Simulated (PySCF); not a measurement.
Gas-phase reaction: SnH₂F₂ + 3 F → SnF₃ + 2 HF

Energies from PySCF, thermal terms from the rigid-rotor harmonic-oscillator model, ideal gas at 1 bar. † marks an energy on the PBE0/def2-TZVP geometry and frequencies. CCSD(T) freezes the core. Open shells (unrestricted): F (multiplicity 2, electronic degeneracy 6), SnF₃ (multiplicity 2); the rest are closed-shell singlets. Spin-orbit splitting is ignored; it lowers the true energy and changes the entropy of F. B3LYP is the form with VWN-RPA correlation. Sn: scalar-relativistic def2 core potential, no spin-orbit coupling. SnH₂F₂, SnF₃: computed as isolated molecules; such fragments, hydroxides, amides, oligomers or adducts are transient or little studied in the gas. CCSD(T) isn't extrapolated to the basis-set limit; its ΔH°(298 K) is -874.5 kJ in def2-SVP and -956.1 kJ in def2-TZVPP. The harmonic model lacks anharmonicity and excited electronic states, which grow with temperature; levels with a mode under 35 cm⁻¹ are left out.

ΔH° and ΔS° at 298 K: B3LYP/def2-TZVP† -971 kJ, -110 J/K; BLYP/def2-TZVP† -1019 kJ, -110 J/K; CCSD(T)/def2-TZVPP† -956 kJ, -110 J/K; HF/def2-TZVP† -601 kJ, -110 J/K.

Q: With the heat capacities included, give log10 K (1 bar) at 500, 1000, 1200, 1600, 2500 K from B3LYP/def2-TZVP†, BLYP/def2-TZVP†, CCSD(T)/def2-TZVPP†, HF/def2-TZVP†.

A: 
| T (K) | B3LYP/def2-TZVP† | BLYP/def2-TZVP† | CCSD(T)/def2-TZVPP† | HF/def2-TZVP† |
|---|---|---|---|---|
| 500 | 95.6 | 100.7 | 94.1 | 57.0 |
| 1000 | 44.7 | 47.2 | 43.9 | 25.4 |
| 1200 | 36.2 | 38.3 | 35.5 | 20.1 |
| 1600 | 25.4 | 27.0 | 25.0 | 13.4 |
| 2500 | 13.7 | 14.7 | 13.4 | 6.0 |
